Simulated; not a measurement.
# TiMn, from a guessed structure to a relaxed one, part 2 of 2

Starting from a made-up structure for TiMn, the aim is the relaxed cell, its shortest contacts and, where a second run follows, its electronic structure.

DFT, PBE, plane-wave PAW, files of the set soft_1, scalar-relativistic, ferromagnetic start, cell and ions relaxed at zero pressure; PAW set soft_1 (the session's first sound run).

So far: Set-up; Relaxation of the guess.

### Step 3. Bands of the relaxed cell

With the geometry fixed, one more self-consistent run, with a narrower smearing and the mesh shown in its input, gives the bands, and its pressure, and its forces where symmetry allows any, show how far the geometry depends on these settings.

This step: DFT, PBE, plane-wave PAW, files of the set soft_1, scalar-relativistic, no spin, bands and density of states at the relaxed cell; PAW set soft_1.

File input.yaml:

```yaml
crystal:
  lattice:
    - [4.8244776009, -1.4790608565, -0.2010385847]
    - [4.8244776009, 1.4790608565, -0.2010385847]
    - [-1.586584175, 0.0, 3.7840261056]
  atoms:
    - { symbol: Mn, position: [0.136316204, 0.136316204, 0.3863359748] }
    - { symbol: Mn, position: [0.863683796, 0.863683796, 0.6136640252] }
    - { symbol: Ti, position: [0.3836423801, 0.3836423801, 0.1336439281] }
    - { symbol: Ti, position: [0.6163576199, 0.6163576199, 0.8663560719] }
kpoints:
  mp_grid: { grid: [12, 12, 8] }
  band_path:
    path:
      - [[0.0, 0.0, 0.0], [-0.27865881, 0.27865881, 0.0], [-0.47360992, 0.0837077, 0.38990222], [-0.5, 0.0, 0.5], [-0.25, 0.25, 0.5], [0.0, 0.5, 0.0], [0.27865881, 0.72134119, 0.0], [0.5, 0.5, 0.0], [0.0, 0.0, 0.0], [-0.30504889, -0.30504889, 0.61009778], [0.0, 0.0, 0.5], [-0.25, 0.25, 0.5]]
      - [[-0.52639008, -0.0837077, 0.61009778], [-0.30504889, -0.30504889, 0.61009778]]
      - [[0.30504889, 0.30504889, 0.38990222], [0.5, 0.5, 0.0]]
    npoints: 6
scf:
  occupations: { method: fermi_dirac, width: 0.03 }
  n_extra_bands: 8
hamiltonian:
  xc: pbe
  pseudopotentials: { kind: paw, paw: { folder: soft_1 } }
output:
  forces: true
  stress: true
  write_bands: true
  dos: { projected: true }
  write_density: true
  write_potential: true
  elf: true
  volumetric_format: npy
```

On the command line:

```console
> dft run input.yaml --threads 4 --pin off --max-ram 10240MiB --backend cpu --events-out ev --progress --plain --runs-dir out
```

Numbers of over 12 decimals in the logs are rounded to 6 here.

Output:

```text
[...]
Crystal: 4 atoms, lattice volume = 53.060 Å³
Basis set: ecut = 420 eV, 1029 PW (Γ), exchange–correlation on 72×72×60 points (8 copies of the dense FFT grid, shifted against one another)
Bands: 35, of which v1, the nominal top of the filled ones, is band 27 counted from 1 (26 counted from 0)
Symmetry: 4 space group operations
[...]
k-points: 320 of 1152
[...]
SCF iter   1: F=—  HF=-12799.022263 eV  |F-HF|=—  |Δ(HF+E_count)|=         —  Δρ=9.20e-2  dr2=6.13e0  ethr=3.10e-3  ⟨swp⟩=3.3  Hψ=34386  notcnv=0
[...]
SCF iter   9: F=-12797.897056 eV  HF=-12797.897056 eV  |F-HF|=1.81e-8  |Δ(HF+E_count)|=   1.55e-8  Δρ=5.49e-6  dr2=2.15e-8  ethr=1.85e-10  ⟨swp⟩=7.1  Hψ=58825  notcnv=0
SCF 1 converged in 9 iterations: F = -12797.897056 eV  dr2 = 2.15e-8
[...]
NSCF: frozen V_eff on 81 k-points
SCF converged after 9 iterations
Free energy (F): -12797.897056 eV
[...]
Internal energy: -12797.889330 eV  (E = F + TS)
E sigma→0 (E₀):  -12797.893193 eV
Entropy (-TS):   -0.007726 eV (-1.932 meV/atom)
Fermi energy:    16.766417 eV
[...]
--- Forces (eV/Å), atoms counted from 1 ---
  atom   1  Mn     0.02690747     0.00000000     0.01027611
  atom   2  Mn    -0.02690747    -0.00000000    -0.01027611
  atom   3  Ti     0.04619917     0.00000000     0.02003089
  atom   4  Ti    -0.04619917    -0.00000000    -0.02003089
  max |Σ_I F_I| component: 0.00e0 eV/Å
--- Stress (GPa, compression-positive) ---
        0.081664      -0.000000       0.066706
       -0.000000       0.021380       0.000000
        0.066706       0.000000      -0.041993
  P = ⅓ Tr σ = 0.0204 GPa (0.204 kbar)
--- Band table (eV; the first three rows and the last of 320) ---
  k-point 0: bands = [... 23 lower, 15.8388, 16.1844, 16.2568, 16.8912, 17.4309, 17.4722, 18.3088, 18.5505, ... 4 higher]
  k-point 1: bands = [... 23 lower, 15.7969, 16.1798, 16.3353, 16.9265, 16.9585, 17.4788, 18.3223, 18.4281, ... 4 higher]
  k-point 2: bands = [... 23 lower, 15.7279, 15.9275, 16.4573, 16.5405, 16.9795, 17.4857, 18.0083, 18.0784, ... 4 higher]
  k-point 319: bands = [... 23 lower, 15.9477, 16.3399, 16.6229, 16.8908, 16.9848, 16.9882, 17.2377, 17.8278, ... 4 higher]
```

It took 5.9 s on 4 threads of Intel Xeon 6975P-C (Granite Rapids), shared host; peak memory 0.85 GiB; 22 s of CPU time.

The column dr2 measures how far the density is from self-consistency, as an energy; F and HF (Harris–Foulkes) agree once it is small.

This step gave:

```yaml
free_energy: -12797.8971 eV
energy_at_zero_smearing: -12797.8932 eV
smearing_term_ts: 0.007726 eV
pressure: 0.02035 GPa
```

bands.tsv at the labelled points (eV, zero at the Fermi level; the bands that come nearest the Fermi level along the path):

```tsv
point	band 24	band 25	band 26	band 27	band 28	band 29	band 30	band 31
Γ	-0.93	-0.58	-0.51	0.12	0.66	0.71	1.54	1.78
X	-1.28	-1.24	-1.23	-0.71	0.54	0.65	0.96	1.14
L	-1.48	-1.16	-0.79	0.72	0.90	0.95	1.10	1.44
T	-1.50	-0.90	-0.90	1.01	1.01	1.30	1.30	1.40
W	-1.43	-0.29	-0.29	0.21	0.21	1.25	1.25	1.52
R	-1.33	-1.20	-1.14	-0.47	0.59	0.60	0.71	1.04
X1	-1.28	-1.24	-1.23	-0.71	0.54	0.65	0.96	1.14
Z	-1.02	-0.96	-0.69	0.72	0.94	1.17	1.68	1.84
Γ	-0.93	-0.58	-0.51	0.12	0.66	0.71	1.54	1.78
Y	-0.72	-0.49	-0.49	-0.18	0.09	0.70	0.83	0.99
S	-0.82	-0.43	-0.14	0.12	0.22	0.22	0.47	1.06
W	-1.43	-0.29	-0.29	0.21	0.21	1.25	1.25	1.52
L1	-1.48	-1.16	-0.79	0.72	0.90	0.95	1.10	1.44
Y	-0.72	-0.49	-0.49	-0.18	0.09	0.70	0.83	0.99
Y1	-0.72	-0.49	-0.49	-0.18	0.09	0.70	0.83	0.99
Z	-1.02	-0.96	-0.69	0.72	0.94	1.17	1.68	1.84
```

States per cell as run, both spins, in windows of 1 eV, from dos.tsv (zero at the Fermi level):

```csv
from,to,total
-8,-7,0.00
-7,-6,0.18
-6,-5,0.44
-5,-4,0.78
-4,-3,2.52
-3,-2,5.06
-2,-1,7.69
-1,0,5.28
0,1,4.38
1,2,7.32
```

A further 32.0 states lie below the table's range.

Valence density in the ac plane of the cell as run, not the conventional one, at fractional y = 0.136, with atoms of Mn within 0.2 Å of it. It is the smooth field of the valence electrons, not physical close to the nuclei.

Values in e/Å³, 11 rows by 14 columns, each cell a mean:
```
 0  0  0  0  0  0  0  0  0  0  0  0  0  0
 0  0  0  0  0  0  0  0  0  0  0  0  0  0
 0  0  0  0  0  0  0  0  0  1  1  0  0  0
 0  0  0  0  0  0  0  0  1  1  1  0  0  0
 0  1  2  2  1  0  0  0  1  1  1  0  0  0
 1  7 13  8  2  0  0  0  0  0  0  0  0  0
 4 18 22  9  1  0  0  0  0  0  0  0  0  1
 5 13 10  3  0  0  0  0  0  0  0  0  0  1
 2  2  1  1  0  0  0  1  1  1  0  0  0  1
 0  0  0  0  0  0  0  1  2  1  0  0  0  0
 0  0  0  0  0  0  1  1  1  1  0  0  0  0
```
Columns run along a (5.1 Å), rows up along c (4.1 Å). Atoms in or near the plane, at fractional coordinates: Mn at (0.14, 0.39).

Electrostatic potential energy in the ac plane of the cell as run, not the conventional one, at fractional y = 0.136, with atoms of Mn within 0.2 Å of it. With pseudopotentials it is smooth inside the atoms' cores, unlike the true potential.

Ten even steps from '_' (-51 eV) to '@' (18 eV), each cell a mean:
```
@@@@@@@@@@@@%%%%%%@@@@@@@@@@
@@@@@@@@@@@@@@@@@@@@@@@@@@@@
@@@@@@@@@@@@@@@@%%####%%@@@@
@@@@@@%%@@@@@@@@##**##%%@@@@
@@##====##@@@@%%##**%%@@@@@@
**..__..++@@@@@@%%%%@@@@@@@@
::____..**@@@@@@@@@@@@@@@@%%
::__..==%%@@@@@@%%%%%%@@@@##
++==**%%@@@@@@##****%%@@@@%%
%%%%@@@@@@@@##++++**%%@@@@@@
@@@@@@@@@@@@##****##@@@@@@@@
```
Columns run along a (5.1 Å; values clipped at the 3rd and 97th percentile), rows up along c (4.1 Å). Atoms in or near the plane, at fractional coordinates: Mn at (0.14, 0.39).

ELF in the ac plane of the cell as run, not the conventional one, at fractional y = 0.136, with atoms of Mn within 0.2 Å of it. It is the smooth field of the valence electrons, not physical close to the nuclei.

Ten even steps from '0' (0.14) to '9' (0.74), each cell a mean:
```
33343000012455
22455311111132
34554442111122
43211330011134
11321220011355
15862221112562
49961242112431
58621431000121
13214301420020
01355104630241
34553014411465
```
Columns run along a (5.1 Å), rows up along c (4.1 Å). Atoms in or near the plane, at fractional coordinates: Mn at (0.14, 0.39).

### Step 4. Results

- space group, relaxed: Imma
- conventional cell: a = 2.958, b = 4.103, c = 8.743 Å; α = 90.0°, β = 90.0°, γ = 90.0°
- volume per atom: 13.26 Å³ (guess 13.62)
- total moment: 0.00 μB in the cell of 4 atoms

TiMn relaxes to Imma with a = 2.958, b = 4.103 and c = 8.743 Å. The guessed volume was 3 % too large. The symmetry rose from C2/m to Imma, so the distortion of the structure type doesn't survive with these elements. The moments died out from this one start and weren't seeded again at the relaxed cell. Bands cross the Fermi level, so it is a metal or semimetal at this level. On the 12×12×8 mesh with the narrower smearing (relaxed on 10×10×7) the largest force component is 0.046 eV/Å and the largest stress component is 0.082 GPa, against the relaxation's thresholds of 0.015 eV/Å and 0.05 GPa. The cutoff wasn't tested. No dispersion term is used, so weakly bound directions may come out too long. Nothing here tests whether the compound is stable against decomposition.

[Logs are printed without paths, hosts, clocks, repeated set-up lines and the standing remarks that a program may print on its own settings, such as how far it seeks lower states.]

[Hosts, paths, dates, database ids (printed as entryN), source tags and the programs' standing remarks are cut or masked in the printed files.]
